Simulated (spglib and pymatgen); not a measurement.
## Sc₂Al in P6₃/mmc

Space group P6₃/mmc (No. 194); a = 4.893 Å, b = 4.893 Å, c = 6.161 Å, α = 90.00°, β = 90.00°, γ = 120.00°

```
atom  site  symmetry       x       y       z
----  ----  --------  ------  ------  ------
Sc      2a      -3m.  0.0000  0.0000  0.0000
Sc      2d      -6m2  0.6667  0.3333  0.2500
Al      2c      -6m2  0.3333  0.6667  0.2500
```

The cell is strained by +2 % along [001]; perpendicular directions and fractional coordinates are kept.

Q: What space group results, and how do the sites split?

A: Hexagonal, point group 6/mmm (order 24, from 24), Pearson symbol hP6. Geometry alone; nothing is said of energy. Sites in one of the equivalent settings:

Space group P6₃/mmc (No. 194); a = b = 4.893 Å, c = 6.285 Å, α = β = 90.00°, γ = 120.00°

```
atom  site  symmetry       x       y       z
----  ----  --------  ------  ------  ------
Sc      2a      -3m.  0.0000  0.0000  0.0000
Sc      2d      -6m2  0.6667  0.3333  0.2500
Al      2c      -6m2  0.3333  0.6667  0.2500
```

The structure is the DFT-relaxed one (GGA, GGA+U or r2SCAN) of Materials Project entry mp-11220. Worked out with spglib and pymatgen to 0.01 Å.
